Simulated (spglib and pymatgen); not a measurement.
# HfP2O7 structure problem

This cell was written in a non-standard basis with a shifted origin.

```yaml
crystal:
  lattice:
    - [0.00183, 0.00000, -8.52477]
    - [-5.35105, 12.87279, 8.52477]
    - [0.00000, 12.87279, 0.00000]
  atoms:
    - { symbol: Hf, position: [0.40152, 0.77456, 0.08926] }
    - { symbol: Hf, position: [0.23572, 0.79096, 0.57286] }
    - { symbol: Hf, position: [0.40152, 0.27456, 0.38566] }
    - { symbol: Hf, position: [0.23572, 0.29096, 0.86926] }
    - { symbol: O, position: [0.54822, 0.08646, 0.37656] }
    - { symbol: O, position: [0.08902, 0.47906, 0.48396] }
    - { symbol: O, position: [0.14942, 0.75606, 0.07866] }
    - { symbol: O, position: [0.14942, 0.25606, 0.43326] }
    - { symbol: O, position: [0.43122, 0.03166, 0.21266] }
    - { symbol: O, position: [0.72702, 0.80616, 0.62986] }
    - { symbol: O, position: [0.65512, 0.79166, 0.10626] }
    - { symbol: O, position: [0.03422, 0.04916, 0.99016] }
    - { symbol: O, position: [0.43122, 0.53166, 0.74806] }
    - { symbol: O, position: [0.72012, 0.56966, 0.18906] }
    - { symbol: O, position: [0.91712, 0.99586, 0.26286] }
    - { symbol: O, position: [0.60302, 0.01636, 0.96836] }
    - { symbol: O, position: [0.65512, 0.29166, 0.33446] }
    - { symbol: O, position: [0.54822, 0.58646, 0.47456] }
    - { symbol: O, position: [0.98212, 0.27386, 0.85226] }
    - { symbol: O, position: [0.20602, 0.53386, 0.21046] }
    - { symbol: O, position: [0.72702, 0.30616, 0.78186] }
    - { symbol: O, position: [0.03422, 0.54916, 0.93556] }
    - { symbol: O, position: [0.91022, 0.25936, 0.32866] }
    - { symbol: O, position: [0.91022, 0.75936, 0.17666] }
    - { symbol: O, position: [0.60302, 0.51636, 0.02296] }
    - { symbol: O, position: [0.98212, 0.77386, 0.62406] }
    - { symbol: O, position: [0.48782, 0.30946, 0.87986] }
    - { symbol: O, position: [0.72012, 0.06966, 0.69566] }
    - { symbol: O, position: [0.20602, 0.03386, 0.74586] }
    - { symbol: O, position: [0.48782, 0.80946, 0.52526] }
    - { symbol: O, position: [0.08902, 0.97906, 0.58196] }
    - { symbol: O, position: [0.91712, 0.49586, 0.76946] }
    - { symbol: P, position: [0.63722, 0.28436, 0.91816] }
    - { symbol: P, position: [0.00002, 0.78116, 0.04036] }
    - { symbol: P, position: [0.78062, 0.29896, 0.23976] }
    - { symbol: P, position: [0.00002, 0.28116, 0.42136] }
    - { symbol: P, position: [0.85662, 0.76656, 0.71876] }
    - { symbol: P, position: [0.63722, 0.78436, 0.53716] }
    - { symbol: P, position: [0.85662, 0.26656, 0.77216] }
    - { symbol: P, position: [0.78062, 0.79896, 0.18636] }
```

Question: Reduce this cell to its standard setting and name the space group.

Answer: Monoclinic, point group 2/m, Pearson symbol mP40; the primitive cell holds 40 atoms. Sites, in one of the equivalent choices of origin:

Space group P2₁/c (No. 14); a = 5.3492 Å, b = 12.8728 Å, c = 10.0631 Å, α = 90.00°, β = 122.10°, γ = 90.00°

```csv
atom,site,symmetry,x,y,z
Hf,4e,1,0.4007,0.3518,0.1589
P,4e,1,0.0704,0.0267,0.3042
P,4e,1,0.8154,0.1905,0.0670
O,4e,1,0.1148,0.2323,0.1137
O,4e,1,0.6723,0.2533,0.1354
O,4e,1,0.1222,0.4510,0.1759
O,4e,1,0.6828,0.4727,0.1992
O,4e,1,0.3842,0.8227,0.1075
O,4e,1,0.1813,0.1141,0.4224
O,4e,1,0.8616,0.0760,0.1350
```

The structure is the DFT-relaxed one (GGA, GGA+U or r2SCAN) of Materials Project entry mp-768745. Worked out with spglib and pymatgen to 0.01 Å.
